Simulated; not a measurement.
Constitutional and geometric isomers with formula C2H5B. All species are isolated molecules in the gas phase. One relaxed conformer stands for each flexible species; it need not be the lowest. Strings in code marks are SMILES.

Quantity: electronic energy of isomers of C2H5B relative to `BC=C`, in eV. The restricted reference of `BC=C` is unstable towards unrestricted orbitals.

A: `[H]/B=C/C`
B: `B1CC1`
C: `C=BC`

### Question
Order them by electronic energy of isomers of C2H5B relative to `BC=C` (lowest first) at the level frozen-core CCSD(T)/cc-pVQZ // PBE0-D4/def2-TZVP.

### Answer
C (0.085 eV), B (0.56 eV), A (0.78 eV)
